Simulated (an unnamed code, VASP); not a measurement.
**ZnH2S2 in two plane-wave programs**

Wanted: the spread between two codes on one cell, functional and k mesh. The cell is taken from a series of runs on this material, whose earlier steps may have relaxed, scaled, displaced or heated it; both programs get it as it stands.

Program: the unnamed code. Level of theory: plane waves, with VASP 6.6.1 beside it; PBE. Results are calculated unless marked as measured.

## Step 1: The starting structure

The cell holds 5 atoms: 1 Zn, 2 S and 2 H. Its edges and angles: a = 3.900 Å, b = 3.900 Å, c = 20.100 Å, α = 90.0°, β = 90.0°, γ = 120.0°. Vacuum lies along c.

## Step 2: VASP: single point, PBE

A single point takes one fixed geometry, so differences don't come from the geometry; what else differs is listed under the comparison.

Lines of VASP's logs that name or quote its potential files are left out.

File INCAR:

```
SYSTEM = ZnH2S2
PREC = Accurate
ENCUT = 500
EDIFF = 1E-06
NELM = 120
ISMEAR = -1
SIGMA = 0.05
LREAL = .FALSE.
ALGO = Normal
GGA = PE
NBANDS = 19
LORBIT = 11
LWAVE = .FALSE.
LCHARG = .FALSE.
ISIF = 2
LASPH = .TRUE.
GGA_COMPAT = .FALSE.
EFERMI = MIDGAP
KPAR = 2
```

File POSCAR:

```
ZnH2S2
1.0
    3.8997978137     -0.0000000028      0.0000000000
   -1.9498989044      3.3773239777      0.0000000000
    0.0000000000      0.0000000000     20.1000000000
Zn S H
1 2 2
Direct
    0.3333333333      0.6666666667      0.5000000000
    1.0000000000      0.0000000000      0.5595810355
    0.6666666666      0.3333333334      0.4404189645
    1.0000000000      0.0000000000      0.6269864253
    0.6666666666      0.3333333334      0.3730135747
```

File KPOINTS:

```
Automatic mesh
0
Gamma
8 8 1
0 0 0
```

PAW data sets: Zn, S and H (PBE family, release 64).

The run is started by

```console
$ mpirun -np 2 vasp_std
```

Numbers of over 12 decimals in the logs are rounded to 6 here.

Output:

```text
[banner, memory and clock lines left out]
running    2 mpi-ranks, on    1 nodes
 distrk:  each k-point on    1 cores,    2 groups
 distr:  one band on    1 cores,    1 groups

 POSCAR found type information on POSCAR ZnS H
 POSCAR found :  3 types and       5 ions
 LDA part: xc-table for (Slater+PW92), standard interpolation
 POSCAR, INCAR and KPOINTS ok, starting setup
 FFT: planning ... GRIDC
 FFT: planning ... GRID_SOFT
 FFT: planning ... GRID
 WAVECAR not read
 entering main loop
       N       E                     dE             d eps       ncg     rms          rms(c)
DAV:   1     0.159022863411E+03    0.15902E+03   -0.96721E+03   380   0.103E+03
DAV:   2     0.228659949991E+01   -0.15674E+03   -0.15263E+03   517   0.218E+02
DAV:   3    -0.178005177697E+02   -0.20087E+02   -0.20021E+02   466   0.836E+01
DAV:   4    -0.183097513369E+02   -0.50923E+00   -0.50884E+00   516   0.144E+01
DAV:   5    -0.183197804552E+02   -0.10029E-01   -0.10028E-01   487   0.194E+00    0.124E+01
DAV:   6    -0.175357430497E+02    0.78404E+00   -0.16505E+00   558   0.332E+01    0.798E+00
DAV:   7    -0.174113799275E+02    0.12436E+00   -0.13763E+00   511   0.709E+00    0.193E+00
DAV:   8    -0.173834398687E+02    0.27940E-01   -0.80431E-02   503   0.285E+00    0.844E-01
DAV:   9    -0.173739540099E+02    0.94859E-02   -0.33815E-02   476   0.194E+00    0.339E-01
DAV:  10    -0.173735658790E+02    0.38813E-03   -0.39084E-03   465   0.164E+00    0.197E-01
DAV:  11    -0.173713370129E+02    0.22289E-02   -0.27136E-03   474   0.607E-01    0.834E-02
DAV:  12    -0.173716073634E+02   -0.27035E-03   -0.32769E-04   461   0.134E-01    0.836E-02
DAV:  13    -0.173720922353E+02   -0.48487E-03   -0.62134E-04   413   0.310E-01    0.256E-02
DAV:  14    -0.173722236512E+02   -0.13142E-03   -0.39781E-05   494   0.458E-02    0.325E-02
DAV:  15    -0.173726112678E+02   -0.38762E-03   -0.51901E-05   474   0.122E-01    0.997E-03
DAV:  16    -0.173727221076E+02   -0.11084E-03   -0.19099E-05   479   0.662E-02    0.627E-03
DAV:  17    -0.173728170831E+02   -0.94976E-04   -0.99870E-06   451   0.271E-02    0.398E-03
DAV:  18    -0.173728546004E+02   -0.37517E-04   -0.21021E-06   385   0.692E-03    0.390E-03
DAV:  19    -0.173729089244E+02   -0.54324E-04   -0.50975E-06   398   0.230E-02    0.278E-03
DAV:  20    -0.173729268165E+02   -0.17892E-04   -0.11111E-06   414   0.826E-03    0.203E-03
DAV:  21    -0.173729320085E+02   -0.51920E-05   -0.77899E-08   417   0.257E-03    0.761E-04
DAV:  22    -0.173729370946E+02   -0.50860E-05   -0.13993E-07   375   0.318E-03    0.333E-04
DAV:  23    -0.173729374309E+02   -0.33631E-06   -0.13178E-08   414   0.136E-03
   1 F= -.17372937E+02 E0= -.17372937E+02  d E =-.555889E-11
```

Hardware: 2 MPI ranks of Intel Xeon 6975P-C (Granite Rapids), shared host.

Parts of OUTCAR (step 2):

```text
ion  position               nearest neighbor table
   1  0.333  0.667  0.500-   2 2.55   3 2.55   3 2.55   2 2.55   3 2.55   2 2.55
   2  0.000  0.000  0.560-   4 1.35   1 2.55   1 2.55   1 2.55
   3  0.667  0.333  0.440-   5 1.35   1 2.55   1 2.55   1 2.55
   4  0.000  0.000  0.627-   2 1.35
   5  0.667  0.333  0.373-   3 1.35

  LATTYP: Found a hexagonal cell.
 ALAT       =     3.8997978137
 C/A-ratio  =     5.1541133567

 Subroutine GETGRP returns: Found 12 space group operations
 (whereof  6 operations were pure point group operations)

The static configuration has the point symmetry C_3v.
 The point group associated with its full space group is D_3d.

 Found     10 irreducible k-points:

   k-points           NKPTS =     10   k-points in BZ     NKDIM =     10   number of bands    NBANDS=     19

   dimension x,y,z NGX =    28 NGY =   28 NGZ =  150
   dimension x,y,z NGXF=    56 NGYF=   56 NGZF=  300

   ENCUT  =  500.0 eV  36.75 Ry    6.06 a.u.   7.11  7.11 36.65*2*pi/ulx,y,z

   NELECT =      26.0000    total number of electrons

 k-points in reciprocal lattice and weights: Automatic mesh
   0.00000000  0.00000000  0.00000000       0.016
   0.12500000  0.00000000  0.00000000       0.094
   0.25000000  0.00000000  0.00000000       0.094
   0.37500000  0.00000000  0.00000000       0.094
   0.50000000  0.00000000  0.00000000       0.047
   0.12500000  0.12500000  0.00000000       0.094
   0.25000000  0.12500000  0.00000000       0.188
   0.37500000  0.12500000  0.00000000       0.188
   0.25000000  0.25000000  0.00000000       0.094
   0.37500000  0.25000000  0.00000000       0.094

 average (electrostatic) potential at core
       1 -41.0746       2 -93.5624       3 -93.5624       4 -40.7319       5 -40.7320

 E-fermi :  -1.5704

 k-point     1 :       0.0000    0.0000    0.0000
  band No.  band energies     occupation
    ...
      9      -6.8652      2.00000
     10      -3.3545      2.00000
     11      -3.3545      2.00000
     12      -3.1743      2.00000
     13      -3.1743      2.00000
     14      -0.2964      0.00000
     15       0.8452      0.00000
     16       1.0005      0.00000
     17       1.4417      0.00000
     18       2.0706      0.00000
    ...

 k-point     2 :       0.1250    0.0000    0.0000
  band No.  band energies     occupation
    ...
      9      -6.7930      2.00000
     10      -4.2607      2.00000
     11      -3.7884      2.00000
     12      -3.4357      2.00000
     13      -2.9420      2.00000
     14       0.2027      0.00000
     15       1.1038      0.00000
     16       1.4011      0.00000
     17       1.5995      0.00000
     18       2.1788      0.00000
    ...

 k-point     3 :       0.2500    0.0000    0.0000
  band No.  band energies     occupation
    ...
      9      -6.7412      2.00000
     10      -5.4599      2.00000
     11      -4.3477      2.00000
     12      -4.1999      2.00000
     13      -2.8445      2.00000
     14       0.8854      0.00000
     15       1.1595      0.00000
     16       1.4562      0.00000
     17       2.5560      0.00000
     18       2.8298      0.00000
    ...

  Total       -0.0203638     -0.0203638     -0.2220229     -0.0000000      0.0000000     -0.0000000
  in kB       -0.1232417     -0.1232417     -1.3436853     -0.0000000      0.0000000     -0.0000000
  external PRESSURE =      -0.5300562 kB  Pullay stress =       0.0000000 kB

  energy-cutoff  :      500.00
  volume of cell :      264.73
      direct lattice vectors                 reciprocal lattice vectors
     3.899797814 -0.000000003  0.000000000     0.256423550  0.148046205  0.000000000
    -1.949898904  3.377323978  0.000000000     0.000000000  0.296092411  0.000000000
     0.000000000  0.000000000 20.100000000     0.000000000  0.000000000  0.049751244

 POSITION                                       TOTAL-FORCE (eV/Angst)
 -----------------------------------------------------------------------------------
      0.00000      2.25155     10.05000         0.000000      0.000000     -0.000000
      0.00000      0.00000     11.24758         0.000000     -0.000000      0.086448
      1.94990      1.12577      8.85242        -0.000000      0.000000     -0.086448
      0.00000      0.00000     12.60243         0.000000      0.000000     -0.074912
      1.94990      1.12577      7.49757        -0.000000      0.000000      0.074912
 -----------------------------------------------------------------------------------
    total drift:                                0.000000     -0.000000     -0.000026

  FREE ENERGIE OF THE ION-ELECTRON SYSTEM (eV)
  ---------------------------------------------------
  free  energy   TOTEN  =       -17.3729374309 eV

  energy  without entropy=      -17.3729374309  energy(sigma->0) =      -17.37293743

 total charge
# of ion       s       p       d       tot
------------------------------------------
    1        0.437   0.362   9.813  10.612
    2        1.330   2.425   0.000   3.755
    3        1.330   2.425   0.000   3.755
    4        0.555   0.036   0.000   0.591
    5        0.555   0.036   0.000   0.591
--------------------------------------------------
tot          4.209   5.282   9.813  19.304

[... 3 further parts left out ...]
```

## Step 3: unnamed code: single point, PBE

The unnamed code runs on its default PAW (the set named soft_2) files.

The same cell, functional, mesh and smearing now go to the unnamed code, which takes its cutoff from its data sets.

File input.yaml:

```yaml
crystal:
  lattice:
    - [3.8997978137, -2.8e-09, 0.0]
    - [-1.9498989044, 3.3773239777, 0.0]
    - [0.0, 0.0, 20.1]
  atoms:
    - { symbol: Zn, position: [0.3333333333, 0.6666666667, 0.5] }
    - { symbol: S, position: [0.0, 0.0, 0.5595810355] }
    - { symbol: S, position: [0.6666666667, 0.3333333333, 0.4404189645] }
    - { symbol: H, position: [0.0, 0.0, 0.6269864253] }
    - { symbol: H, position: [0.6666666667, 0.3333333333, 0.3730135747] }
kpoints:
  mp_grid: { grid: [8, 8, 1] }
  band_path:
    path:
      - [0.0, 0.0, 0.0]
      - [0.5, 0.0, 0.0]
      - [0.33333333, 0.33333333, 0.0]
      - [0.0, 0.0, 0.0]
    npoints: 20
scf:
  occupations: { method: fermi_dirac, width: 0.05 }
  n_extra_bands: 9
hamiltonian:
  xc: pbe
  pseudopotentials: { kind: paw }
output:
  forces: true
  stress: true
  populations: true
  write_bands: true
  write_density: true
  write_potential: true
  elf: true
  volumetric_format: npy
```

The run is started by

```console
$ dft run input.yaml --threads 4 --pin off --max-ram 8192MiB --backend cpu --events-out ev --progress --plain --runs-dir out
```

Output:

```text
scf.n_extra_bands = 9 over 13 filled bands (N_el = 26.0): the run solves 22 bands
Engine: dft, x86_64-unknown-linux-gnu
Pseudopotentials: kind: paw
Pseudopotential: Zn, paw, valence charge 12, recommended cutoff 420 eV (normal), Zn.paw
Pseudopotential: S, paw, valence charge 6, recommended cutoff 420 eV (normal), S.paw
Pseudopotential: H, paw, valence charge 1, recommended cutoff 420 eV (normal), H.paw
Functional definition: PBE
  parameter kappa = 0.804
  parameter beta = 0.066725
  exchange = pbe_x(kappa = kappa, mu = beta*pi^2/3)
  correlation = pbe_c(beta = beta)
Crystal: 5 atoms, lattice volume = 264.735 Å³
Basis set: ecut = 420 eV, 5227 PW (Γ), exchange–correlation on 54×54×270 points (8 copies of the dense FFT grid, shifted against one another)
Bands: 22, of which v1, the nominal top of the filled ones, is band 13 counted from 1 (12 counted from 0)
Symmetry: 12 space group operations
Space group: P-3m1 (ITA 164), of the structure as read, at distance tolerance 6.4e-5 Å
k-points: 10 of 64
Non-local potential: Zn, projectors of the file, l = 0: 2, l = 1: 2, l = 2: 3, l = 3: 1
Non-local potential: S, projectors of the file, l = 0: 2, l = 1: 2, l = 2: 2
Non-local potential: H, projectors of the file, l = 0: 2, l = 1: 1
PAW form: soft (Blöchl's): semilocal exchange-correlation on the pseudo side does not see the compensation charge
PAW one-centre angular grid: Zn, 590 points (default); XC on 64 Gauss nodes
PAW one-centre angular grid: S, 110 points (default); XC on 64 Gauss nodes
PAW one-centre angular grid: H, 110 points (default); XC on 64 Gauss nodes
Initial density: superposition of atomic densities (neutral atoms: chi_scale 0, normalization atom), corrected by the library's trained network
Initial wavefunctions: pseudopotential atomic-orbital guess
Functional: x = pbe(κ = 0.804, μ = 0.219515), c = pbe(β = 0.066725)
SCF iter   1: F=—  HF=-5156.143700 eV  |F-HF|=—  |Δ(HF+E_count)|=         —  Δρ=1.27e-3  dr2=1.54e-2  ethr=1.77e-3  ⟨swp⟩=7.0  Hψ=1347  notcnv=0  defer=3
preconditioner: auto → none  [insulator: Δε(μ)=2.594 eV  Ē_g=11.435 eV  σ=0.050 eV  W_gap=1.00  n_scr=10 (ndim 8)  ℏωp=11.6 eV  f_vac=0.676  D(μ)=0.00/eV (n_scr^D=0)  ε∞_Penn≈2.0]
SCF iter   2: F=—  HF=-5156.142099 eV  |F-HF|=—  |Δ(HF+E_count)|=   1.60e-3  Δρ=6.98e-4  dr2=3.20e-3  ethr=5.91e-5  ⟨swp⟩=2.8  Hψ=473  notcnv=0  defer=30
SCF iter   3: F=—  HF=-5156.142785 eV  |F-HF|=—  |Δ(HF+E_count)|=   6.86e-4  Δρ=6.35e-4  dr2=1.23e-3  ethr=1.23e-5  ⟨swp⟩=2.0  Hψ=369  notcnv=0  defer=30
SCF iter   4: F=—  HF=-5156.142508 eV  |F-HF|=—  |Δ(HF+E_count)|=   2.77e-4  Δρ=1.17e-4  dr2=2.82e-5  ethr=4.74e-6  ⟨swp⟩=2.0  Hψ=311  notcnv=0  defer=30
SCF iter   5: F=—  HF=-5156.142518 eV  |F-HF|=—  |Δ(HF+E_count)|=   9.99e-6  Δρ=3.59e-5  dr2=4.58e-6  ethr=1.09e-7  ⟨swp⟩=2.0  Hψ=321  notcnv=0  defer=32
SCF iter   6: F=—  HF=-5156.142523 eV  |F-HF|=—  |Δ(HF+E_count)|=   5.71e-6  Δρ=1.86e-5  dr2=1.66e-6  ethr=1.76e-8  ⟨swp⟩=2.0  Hψ=298  notcnv=0  defer=32
SCF iter   7: F=-5156.142523 eV  HF=-5156.142523 eV  |F-HF|=4.40e-8  |Δ(HF+E_count)|=   1.97e-7  Δρ=5.03e-6  dr2=6.07e-8  ethr=3.85e-10  ⟨swp⟩=19.0  Hψ=1930  notcnv=0
the search or the solves at the SCF's close seem to have found levels that the self-consistency loop had missed (the run counts 1). By its estimate they hold under 1e-12 electrons; where the run keeps them, the occupations were computed again with them
SCF 1 converged in 7 iterations: F = -5156.142523 eV  dr2 = 6.07e-8
  greatest PAW one-centre occupation: 0.989 electrons in one spin orbital (limit 2), on the Zn atom at site 0 (counted from 0), in its partial waves of l = 2
NSCF: frozen V_eff on 61 k-points
WARN: The output density's exchange-correlation potential varies sharply where the density is thin. Do not read a vacuum level from v_tot or v_xc, or from such a field of the output density. On a cell that repeats whose density bears no net charge and no dipole along the vacuum's axis use v_es (v_loc + v_h of the components); under efield.dipole_correction with no amplitude use v_es + v_field, which holds any externa [...]
SCF converged after 7 iterations
Free energy (F): -5156.142523 eV
Harris-Foulkes:  -5156.142523 eV  (|F-HF|=4.40e-8)
Internal energy: -5156.142523 eV  (E = F + TS)
E sigma→0 (E₀):  -5156.142523 eV
Fermi energy:    -0.834875 eV
--- Per-component energies (eV) ---
  E_band       = -198.621385
  E_kinetic    = 370.261752
  E_local      = -12204.038287  (includes V_loc(G=0)·N_el)
  E_nonlocal   = 677.566038
  E_hartree    = 5809.517427
  E_xc         = -347.361536
  E_vxc        = -247.351549  (∫ρ·V_xc dr)
  E_paw        = -3033.078691  (= ΣΔE_a)
  E_vpaw       = -414.098681  (= ΣTr[D̂ρ^β])
  E_aug_tail   = -0.002745  (compensation charges beyond the density's cutoff)
  E_ewald      = 3570.993518
  E_smearing   = -0.000000  (= −TS)
  E_closure    = 0.000000  (closes the sum)
  Σ components = -5156.142523   (vs F -5156.142523, Δ=0.00e0)
--- Forces (eV/Å), atoms counted from 1 ---
  atom   1  Zn     0.00000000     0.00000000     0.00000000
  atom   2  S     -0.00000000    -0.00000000     0.00112785
  atom   3  S      0.00000000     0.00000000    -0.00112785
  atom   4  H      0.00000000     0.00000000    -0.00239658
  atom   5  H     -0.00000000     0.00000000     0.00239658
  max |Σ_I F_I| component: 9.20e-18 eV/Å
--- Stress (GPa, compression-positive) ---
       -0.008089       0.000000       0.000000
        0.000000      -0.008089       0.000000
        0.000000       0.000000      -0.005950
  P = ⅓ Tr σ = -0.0074 GPa (-0.074 kbar)
--- Band table (eV; the first three rows and the last of 10) ---
  k-point 0: bands = [... 9 lower, -2.6819, -2.6819, -2.4988, -2.4988, 0.3666, 1.5098, 1.6458, 2.0985, ... 5 higher]
  k-point 1: bands = [... 9 lower, -3.5860, -3.1142, -2.7612, -2.2680, 0.8613, 1.7506, 2.0633, 2.2608, ... 5 higher]
  k-point 2: bands = [... 9 lower, -4.7853, -3.6729, -3.5255, -2.1704, 1.5497, 1.8137, 2.1030, 3.2037, ... 5 higher]
  k-point 9: bands = [... 9 lower, -6.3927, -4.2008, -3.8038, -3.2878, 2.0930, 2.8589, 2.9780, 4.7422, ... 5 higher]
--- Löwdin populations: 5 sites ---
  site symbol       q [e]
     0     Zn     10.7178
     1      S      6.6165
     2      S      6.6165
     3      H      0.8566
     4      H      0.8566
  spilling = 0.012919 (of n_electrons = 26.000000)
```

Elapsed: 2.4 s, on 4 threads of AMD EPYC 7R43 (Zen 3), shared host; peak memory 0.62 GiB.

In the SCF lines HF is the Harris–Foulkes energy and dr2 the Hartree energy of the density residual, in eV; the loop may stop once dr2 is under the threshold and the program's other checks hold. Hψ counts applications of the Hamiltonian.

## Step 4: Comparison

Known differences besides the potentials themselves: the cutoff is 420 eV in the unnamed code and 500 eV in VASP. Total energies have different zeros and are not compared.

Compared:

```csv
quantity,unnamed code,VASP,difference
pressure (GPa),-0.01,-0.05,+0.05
gap on the k mesh (eV),2.537,2.548,-0.011
```

Forces (eV/Å; atoms numbered as in POSCAR):

```csv
atom,"unnamed code x, y, z","VASP x, y, z"
Zn1,"0.000, 0.000, 0.000","0.000, 0.000, 0.000"
S2,"0.000, 0.000, 0.001","0.000, 0.000, 0.086"
S3,"0.000, 0.000, -0.001","0.000, 0.000, -0.086"
H4,"0.000, 0.000, -0.002","0.000, 0.000, -0.075"
H5,"0.000, 0.000, 0.002","0.000, 0.000, 0.075"
```

The forces differ by 41 meV/Å r.m.s., where the r.m.s. force is 0.001 eV/Å in the unnamed code and 0.042 eV/Å in VASP: the atoms lie near their places of rest in the unnamed code, so a percentage would say little (all taken over all components). A gap on the mesh is an upper bound, since the band edges may lie between its points. Where the cell holds vacuum, a pressure given here is an average over it and none of the material.

## Step 5: Outcome

```json
{"r.m.s. force difference (single point, PBE)": "41 meV/Å"}
```

**Reading.** The r.m.s. force difference is 41 meV/Å (single point, PBE), beyond the 12 meV/Å picked in this series as the mark of a large difference. What causes the difference of the single point, PBE pair stays open here. How closely two codes agree says nothing of how well the functional describes the real material.

[Lines on the potential files, build, host, timing and source positions are cut from VASP's logs without a mark.]

[Logs are printed without paths, hosts, clocks, repeated set-up lines and the standing remarks that a program may print on its own settings, such as how far it seeks lower states.]

[Hosts, paths, dates, database ids (printed as entryN), source tags and the programs' standing remarks are cut or masked in the printed files.]

[VASP runs that did not converge can be left out without a line of their own.]
